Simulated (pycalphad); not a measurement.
Source of the numbers: pycalphad with the COST 507 light-alloy database (1999); pressure 1 atm. These are 1990s assessments: newer ones move some temperatures and phases.

How does the equilibrium phase assembly of Al-77.91Sn (wt.%) change on cooling from 1600 K to 350 K?


```json
[
 {"T (K)": "851.9", "phases above": "liquid", "phases below": "fcc + liquid"},
 {"T (K)": "502 ± 1", "phases above": "fcc + liquid", "phases below": "bct (Sn) + fcc"}
]
```
Changes were sought between steps of 25 K, so a narrower field can be missed.
